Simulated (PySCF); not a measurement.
Gas-phase reaction: 4 NH₂ + Si = Si(NH₂)₄

Energies from PySCF, thermal terms from the rigid-rotor harmonic-oscillator model, ideal gas at 1 bar. † marks an energy on the PBE0/def2-TZVP geometry and frequencies; other levels use their own. MP2 and CCSD(T) freeze the core. 6-31G* has spherical d functions here. Open shells (unrestricted): NH₂ (multiplicity 2), Si (multiplicity 3, electronic degeneracy 9); the rest are closed-shell singlets. Spin-orbit splitting is ignored; it lowers the true energy and changes the entropy of Si. B3LYP is the form with VWN-RPA correlation. Si(NH₂)₄: computed as isolated molecules; such fragments, hydroxides, amides, oligomers or adducts are transient or little studied in the gas. MP2 isn't extrapolated to the basis-set limit; its ΔH°(298 K) is -1517.5 kJ in def2-SVP and -1621.3 kJ in def2-TZVPP. CCSD(T) isn't extrapolated to the basis-set limit. The harmonic model lacks anharmonicity and excited electronic states, which grow with temperature; levels with a mode under 35 cm⁻¹ are left out. Internal rotation in Si(NH₂)₄ is treated as a harmonic vibration of one conformer, which makes the entropy rough.

```csv
level,"ΔE electronic, kJ","ΔH°(298 K), kJ","ΔS°(298 K), J/K","ΔG°(1800 K), kJ"
B3LYP/6-31G*,-1491,-1432,-613,-364
BLYP/def2-TZVP†,-1501,-1443,-611,-380
CCSD(T)/def2-SVP†,-1475,-1417,-611,-354
HF/6-31G*,-1126,-1066,-617,13
HF/def2-TZVP†,-1179,-1121,-611,-57
MP2/def2-SVP†,-1575,-1517,-611,-454
PBE0/def2-SVP†,-1568,-1510,-611,-446
r2SCAN/def2-TZVP†,-1574,-1516,-611,-453
```
ΔH° is lowest at MP2/def2-SVP† and highest at HF/6-31G*. No reference value is set beside these.
